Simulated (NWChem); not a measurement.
|  | SMILES | formula | geometry optimised at |
|---|---|---|---|
| A | [Cl][CdH] | CdHCl | PBE0-D3(BJ)/def2-TZVP |
| B | C=C/C=C/C | C5H8 | PBE0/def2-SVP |
| C | [Cl][Sr][F] | SrClF | PBE0/def2-SVP |
| D | C#C[C@@H]1OCS1 | C4H4OS | B3LYP/6-31G* (spherical d) |

Question: Rank by vertical ionisation energy (ΔSCF), lowest first, as NWChem gives it at BHandHLYP/def2-SVP; def2 core potentials past Kr. Flexible species stand in one conformer each, which need not be the lowest.

Answer: B (8.21 eV), D (9.12 eV), C (10.09 eV), A (10.93 eV)
